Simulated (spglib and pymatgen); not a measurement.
Space group P2₁/c (No. 14); a = 8.445 Å, b = 7.074 Å, c = 7.000 Å, α = γ = 90.00°, β = 98.99°

```json
[
 {"atom": "Sm", "site": "4e", "symmetry": "1", "x": "0.1378", "y": "0.0548", "z": "0.2511"},
 {"atom": "Sm", "site": "4e", "symmetry": "1", "x": "0.5790", "y": "0.1384", "z": "0.3169"},
 {"atom": "S", "site": "4e", "symmetry": "1", "x": "0.0778", "y": "0.7236", "z": "0.0291"},
 {"atom": "S", "site": "4e", "symmetry": "1", "x": "0.3221", "y": "0.3595", "z": "0.4322"},
 {"atom": "O", "site": "4e", "symmetry": "1", "x": "0.6171", "y": "0.4126", "z": "0.1492"}
]
```

Question: Do the factor-group analysis of the Γ-point phonons.

Answer: Point group 2/m, 20 atoms in the primitive cell, 60 modes. Γ = 15Ag + 15Bg + 15Au + 15Bu. Acoustic: Au + 2Bu. IR active: 14Au + 13Bu. Raman active: 15Ag + 15Bg. Silent: none. (Labels as in phonopy's character tables, standard setting.)

The structure is the DFT-relaxed one (GGA, GGA+U or r2SCAN) of Materials Project entry mp-8993. By spglib and pymatgen, symprec 0.01 Å.
